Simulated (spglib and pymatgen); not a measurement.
This cell was written in a non-standard basis with a shifted origin.

```
CELL_PARAMETERS angstrom
      6.23225     0.00000     3.70937
      0.00000     0.00000    -3.70937
     -9.34838     5.39729     0.00000
ATOMIC_POSITIONS crystal
  Os 0.76201 0.67019 0.39057
  Os 0.52179 0.42997 0.89709
  Os 0.52179 0.42997 0.64383
  P  0.26853 0.17671 0.97716
  P  0.26853 0.67671 0.64383
  P  0.26853 0.17671 0.31050
  Ti 0.85154 0.25972 0.64383
  Ti 0.10251 0.51069 0.06082
  Ti 0.85154 0.25972 0.22684
```

Reduce this cell to its standard setting and name the space group.

Hexagonal, point group -6m2, Pearson symbol hP9; the primitive cell holds 9 atoms. Sites, in one of the equivalent choices of origin:

Space group P-62m (No. 189); a = 6.2323 Å, b = 6.2323 Å, c = 3.7094 Å, α = 90.00°, β = 90.00°, γ = 120.00°

| atom | site | symmetry | x | y | z |
|---|---|---|---|---|---|
| Ti | 3g | m2m | 0.4170 | 0.4170 | 0.5000 |
| P | 2c | -6.. | 0.3333 | 0.6667 | 0.0000 |
| P | 1b | -62m | 0.0000 | 0.0000 | 0.5000 |
| Os | 3f | m2m | 0.0000 | 0.2533 | 0.0000 |

Coordinates from mp-1095128 of the Materials Project (computed, not measured). (spglib and pymatgen; tolerance 0.01 Å.)
